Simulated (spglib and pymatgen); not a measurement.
LiTi2O4: a form to analyse

LiTi2O4: cubic, a = 8.3959 Å, b = 8.3959 Å, c = 8.3959 Å, α = 90.00°, β = 90.00°, γ = 90.00°.

### Question
Give the spacings of the planes (1 2 -1) and (133) and the angle between them.

### Answer
d(1 2 -1) = 3.428 Å, d(133) = 1.926 Å, angle between normals 68.0°; both lie in the zone [9 -4 1].

### Question
Compute d for (131) and (132) and their interplanar angle.

### Answer
d(131) = 2.531 Å, d(132) = 2.244 Å, angle between normals 14.8°; both lie in the zone [3 -1 0].

### Question
Give the spacings of the planes (321) and (012) and the angle between them.

### Answer
d(321) = 2.244 Å, d(012) = 3.755 Å, angle between normals 61.4°; both lie in the zone [1 -2 1].

The structure is the DFT-relaxed one (GGA, GGA+U or r2SCAN) of Materials Project entry mp-5670. (spglib and pymatgen; tolerance 0.01 Å.)
